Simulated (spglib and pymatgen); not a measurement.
## HfCrAgS₄ structure problem

Space group Cm (No. 8); a = 14.1782 Å, b = 3.6018 Å, c = 6.0986 Å, α = γ = 90.00°, β = 114.62°

| atom | site | symmetry | x | y | z |
|---|---|---|---|---|---|
| Hf | 2a | m | 0.2533 | 0.5000 | 0.7673 |
| Cr | 2a | m | 0.2462 | 0.0000 | 0.2325 |
| Ag | 2a | m | 0.0017 | 0.5000 | 0.5193 |
| S | 2a | m | 0.1381 | 0.5000 | 0.9859 |
| S | 2a | m | 0.3665 | 0.0000 | 0.0342 |
| S | 2a | m | 0.1433 | 0.0000 | 0.4677 |
| S | 2a | m | 0.3510 | 0.5000 | 0.4931 |

Question: Compute the powder pattern for Cu Kα radiation (λ = 1.54184 Å).

Answer: Simulated powder pattern, Cu Kα, λ = 1.54184 Å (kinematic, ideal powder, no thermal factors, no anomalous dispersion; the 30 strongest lines at most, above 1 %, up to 2θ = 90°):

```json
[
 {"2θ (°)": "13.74", "I/Imax (%)": "76", "hkl": "(200)"},
 {"2θ (°)": "15.99", "I/Imax (%)": "54", "hkl": "(001)"},
 {"2θ (°)": "16.17", "I/Imax (%)": "64", "hkl": "(-2 0 1)"},
 {"2θ (°)": "25.18", "I/Imax (%)": "24", "hkl": "(201)"},
 {"2θ (°)": "25.54", "I/Imax (%)": "26", "hkl": "(-4 0 1)"},
 {"2θ (°)": "25.68", "I/Imax (%)": "46", "hkl": "(110)"},
 {"2θ (°)": "27.68", "I/Imax (%)": "33", "hkl": "(400)"},
 {"2θ (°)": "28.79", "I/Imax (%)": "91", "hkl": "(-1 1 1)"},
 {"2θ (°)": "29.29", "I/Imax (%)": "49", "hkl": "(-2 0 2)"},
 {"2θ (°)": "31.93", "I/Imax (%)": "43", "hkl": "(111)"},
 {"2θ (°)": "32.44", "I/Imax (%)": "31", "hkl": "(310)"},
 {"2θ (°)": "32.68", "I/Imax (%)": "23", "hkl": "(-4 0 2)"},
 {"2θ (°)": "39.26", "I/Imax (%)": "16", "hkl": "(-1 1 2)"},
 {"2θ (°)": "39.43", "I/Imax (%)": "19", "hkl": "(-3 1 2)"},
 {"2θ (°)": "40.20", "I/Imax (%)": "100", "hkl": "(311)"},
 {"2θ (°)": "40.42", "I/Imax (%)": "29", "hkl": "(202)"},
 {"2θ (°)": "40.52", "I/Imax (%)": "66", "hkl": "(-5 1 1)"},
 {"2θ (°)": "41.06", "I/Imax (%)": "45", "hkl": "(-6 0 2)"},
 {"2θ (°)": "44.04", "I/Imax (%)": "14", "hkl": "(112)"},
 {"2θ (°)": "50.69", "I/Imax (%)": "28", "hkl": "(020)"},
 {"2θ (°)": "51.63", "I/Imax (%)": "56", "hkl": "(-3 1 3)+(601)"},
 {"2θ (°)": "51.97", "I/Imax (%)": "14", "hkl": "(-7 1 1)"},
 {"2θ (°)": "57.17", "I/Imax (%)": "16", "hkl": "(800)"},
 {"2θ (°)": "59.63", "I/Imax (%)": "13", "hkl": "(-2 2 2)"},
 {"2θ (°)": "65.49", "I/Imax (%)": "16", "hkl": "(-9 1 1)"},
 {"2θ (°)": "66.75", "I/Imax (%)": "13", "hkl": "(222)"},
 {"2θ (°)": "67.20", "I/Imax (%)": "20", "hkl": "(-6 2 2)"},
 {"2θ (°)": "79.88", "I/Imax (%)": "12", "hkl": "(820)"},
 {"2θ (°)": "80.00", "I/Imax (%)": "12", "hkl": "(513)+(223)"},
 {"2θ (°)": "81.26", "I/Imax (%)": "12", "hkl": "(-11 1 3)"}
]
```

Structure: Materials Project mp-1246783, relaxed with DFT. Analysis: spglib and pymatgen, 0.01 Å.
